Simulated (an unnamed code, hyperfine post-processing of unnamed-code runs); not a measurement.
# From spin density to shift: 7Li in Li3CrPCO7

A spin-polarised calculation (DFT, PBEsol+U, plane-wave PAW, default files (PAW set soft_2), collinear spin, scalar-relativistic; the unnamed code) with all Cr moments parallel (S = 2 each) puts a spin density ρ↑ − ρ↓ of 0.007166 e/Å³, counted along the moments, at one Li nucleus (2 Cr through links of 118° (1) and 171° (1)). Take g = 2, spin-only moments and Θ = 0 K (a pure Curie law); γ/2π of 7Li is 16.5483 MHz/T.

**Task.** Find the contact field, the hyperfine constant and the contact shift at 320 K and 270 K, supposing that the crystal is a paramagnet with these local moments at both.

1. A spin density ρ_s carries a moment density μB ρ_s, and the contact field is B_c = (2μ₀/3) μB ρ_s. For 1 e/Å³ that is 7.769 T, so B_c = 0.05567 T.

2. With H = A S·I summed over the ions, A = γB_c/(2πS) = 16.5483 × 0.05567 / 2 = 0.461 MHz.

3. In a field B0 the paramagnet reaches only a fraction of saturation, M/M_sat = g μB (S + 1) B0 / [3 k_B (T − Θ)]. At 320 K this is 4.1982e-03 per tesla, or 3.95 % at 9.4 T.

4. The shift is that fraction of B_c over B0, so B0 drops out: δ = 0.05567 × 4.1982e-03 × 10⁶ = 234 ppm at 320 K.

5. At 270 K it scales by (320 − Θ)/(270 − Θ) = 1.185, to 277 ppm.

6. The sign says that the spin at the nucleus is parallel to the Cr moments, as where half-filled orbitals delocalise onto the site. Over this level and the 2 others of the session's ladder with the same moment and an open gap (any hybrids aside), the field runs from 0.0557 to 0.0649 T. Orbital and pseudocontact parts are not included.

Wall times in the study that this comes from, which may hold more runs than are used here (unnamed code, Li3CrPCO7, 26 atoms), all on 4 threads of Arm Neoverse V1, shared host:

| run | level | k-mesh | cutoff | runs | wall time |
| --- | --- | --- | --- | --- | --- |
| relaxation of atoms and fields at the nuclei | PBEsol+U, spin-polarised | 4×3×2 | 420 eV | 1 | 1.8 min |
| SCF and fields at the nuclei | PBEsol+U, spin-polarised | 4×3×3 | 420 eV | 3 | 41 to 65 s each |
| SCF and fields at the nuclei | r2SCAN, spin-polarised | 4×3×3 | 500 eV | 1 | 85 s |
| SCF and fields at the nuclei (altered settings) | PBEsol+U, spin-polarised | 4×3×3 | 420 eV | 1 | 50 s |

[Hosts, paths, dates, database ids (printed as entryN), source tags and the programs' standing remarks are cut or masked in the printed files.]
